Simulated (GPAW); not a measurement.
GPAW is run on CaGe2Rh2 (I4/mmm, 5 atoms in the cell), and the run fails. The aim is a self-consistent single point with DFT PBEsol, real-space grid, GPAW PAW datasets PBEsol (made by gpaw-setup).

Cell that was meant: a = 5.9382 Å, b = 5.9382 Å, c = 5.9382 Å, α = 139.39°, β = 139.39°, γ = 58.78°.

Part of the input:

```python
                                [0.373380, 0.373380, 0.000000],
                                [0.626620, 0.626620, 0.000000],
                                [0.250000, 0.750000, 0.500000],
                                [0.750000, 0.250000, 0.500000]])

calc = GPAW(mode='fd',
            h=0.18,
```

Output (repeated stretches shortened):

```
Input parameters:
  convergence: {density: 1e-05}
  h: 0.18
  kpts: [5 5 5]
  maxiter: 100
  mode: fd
  nbands: -13
  occupations: {name: methfessel-paxton,
                order: 1,
                width: 0.2}
  symmetry: {symmorphic: False,
             tolerance: 0.0005}
  xc: PBEsol

species:
  Ca:
    name: Calcium
    Z: 20.0
    valence: 10
    core: 10
    charge: 0.0
    file: Ca.PBEsol.gz

    # Using partial waves for Ca as LCAO basis

  Ge:
    name: Germanium
    Z: 32.0
    valence: 4
    core: 28
    charge: 0.0
    file: Ge.PBEsol.gz

    # Using partial waves for Ge as LCAO basis

  Rh:
    name: Rhodium
    Z: 45.0
    valence: 15
    core: 30
    charge: 0.0
    file: Rh.PBEsol.gz

    # Using partial waves for Rh as LCAO basis

Reference energy: -392738.395348  # eV

Spin-paired calculation

site-packages/gpaw/utilities/gpts.py:44: UserWarning: Initial realspace grid (20,20,16) inconsistent with symmetries.
site-packages/gpaw/utilities/gpts.py:71: UserWarning: Using symmetrized grid: (20,20,20).

  warnings.warn('Using symmetrized grid: ({},{},{}).\n'.format(*N_c))
Convergence criteria:
 Maximum [total energy] change in last 3 cyles: 0.0005 eV / valence electron
 Maximum integral of absolute [dens]ity change: 1e-05 electrons / valence electron
 Maximum integral of absolute [eigenst]ate change: 4e-08 eV^2 / valence electron
 Maximum number of scf [iter]ations: 100

Traceback (most recent call last):
   [... frames left out ...]
ValueError: K-points can only be used with PBCs!
```

Task: From the messages shown, name the fault and mend the input.

Result: The fault is periodic boundary conditions left out; here the program stops on it instead of giving results. To fix it, switch periodicity on. The program stopped before any SCF iteration.

The sound input it was made from differs as follows (other fixes are possible):
```diff
-                                [0.750000, 0.250000, 0.500000]])
+                                [0.750000, 0.250000, 0.500000]],
+              pbc=True)
```

With that input, the run converged in 51 iterations: free energy E − TS (from the program's reference atoms) -32.5247 eV; Fermi level (on the code's own zero) 8.76 eV; largest force (vector length) 0.090 eV/Å (DFT PBEsol, real-space grid, GPAW PAW datasets PBEsol (made by gpaw-setup)).

On the sound input: the starting cell comes from a database of computed structures (which also holds hypothetical and non-ambient phases and stackings), without a prior relaxation at this level. Its lattice was rescaled by a random factor within 2.5 % of one. Spin polarisation is off.
